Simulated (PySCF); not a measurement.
Gas-phase reaction: 2 AlH2Cl + C4H6 (butadiene) + 2 HCl → 2 Al(CH3)Cl2 + C2H6

Method: PySCF energies plus ideal-gas RRHO corrections (1 bar). † marks an energy on the PBE0/def2-TZVP geometry and frequencies; other levels use their own. MP2 freezes the core. 6-31G* has spherical d functions here. All species are closed-shell singlets. B3LYP is the form with VWN-RPA correlation. Methyl groups turn as free rotors in Al(CH3)Cl2. AlH2Cl, Al(CH3)Cl2: computed as isolated molecules; such fragments, hydroxides, amides, oligomers or adducts are transient or little studied in the gas. MP2 isn't extrapolated to the basis-set limit; its ΔH°(298 K) is -645.3 kJ in def2-SVP and -656.1 kJ in def2-TZVPP. The harmonic model lacks anharmonicity and excited electronic states, which grow with temperature; levels with a mode under 35 cm⁻¹ are left out. Internal rotation in C4H6 (butadiene), C2H6 is treated as a harmonic vibration of one conformer, which makes the entropy rough.

ΔH° and ΔS° at 298 K: B3LYP/6-31G* -638 kJ, -261 J/K; BLYP/def2-TZVP† -570 kJ, -261 J/K; MP2/def2-TZVPP† -656 kJ, -261 J/K; PBE0/def2-QZVP† -649 kJ, -261 J/K; PBE0/def2-SVP† -666 kJ, -261 J/K.

With the heat capacities included, give log10 K (1 bar) at 600, 1200, 1600, 1800, 2000 K from B3LYP/6-31G*, BLYP/def2-TZVP†, MP2/def2-TZVPP†, PBE0/def2-QZVP†, PBE0/def2-SVP†.


| T (K) | B3LYP/6-31G* | BLYP/def2-TZVP† | MP2/def2-TZVPP† | PBE0/def2-QZVP† | PBE0/def2-SVP† |
|---|---|---|---|---|---|
| 600 | 41.7 | 35.8 | 43.3 | 42.8 | 44.2 |
| 1200 | 13.6 | 10.8 | 14.5 | 14.2 | 15.0 |
| 1600 | 6.6 | 4.5 | 7.3 | 7.1 | 7.7 |
| 1800 | 4.3 | 2.4 | 4.9 | 4.7 | 5.2 |
| 2000 | 2.4 | 0.8 | 3.0 | 2.8 | 3.3 |
